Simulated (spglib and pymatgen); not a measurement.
Space group Pnma (No. 62); a = 9.181 Å, b = 2.858 Å, c = 4.562 Å, α = 90.00°, β = 90.00°, γ = 90.00°

```csv
atom,site,symmetry,x,y,z
Mn,4c,.m.,0.3656,0.2500,0.0360
O,4c,.m.,0.2251,0.2500,0.3400
O,4c,.m.,0.0308,0.2500,0.7155
```

Do the factor-group analysis of the Γ-point phonons.

Point group mmm, 12 atoms in the primitive cell, 36 modes. Γ = 6Ag + 3B1g + 6B2g + 3B3g + 3Au + 6B1u + 3B2u + 6B3u. Acoustic: B1u + B2u + B3u. IR active: 5B1u + 2B2u + 5B3u. Raman active: 6Ag + 3B1g + 6B2g + 3B3g. Silent: 3Au. (Labels as in phonopy's character tables, standard setting.)

Which tensor components does the point group allow?


| Item | Result |
|---|---|
| Point group | mmm |
| Centre of inversion | yes |
| Chiral (Sohncke) group | no |
| Spontaneous polarisation | forbidden |
| Dielectric tensor | 3 independent; non-zero ε11, ε22, ε33 |
| Piezoelectric tensor | all zero |
| Elastic tensor | 9 independent; non-zero C11, C12, C13, C22, C23, C33, C44, C55, C66 |

(Cartesian frame: a along x, b in the xy plane; Voigt indices.)

Structure: Materials Project mp-19326, relaxed with DFT. Worked out with spglib and pymatgen to 0.01 Å.
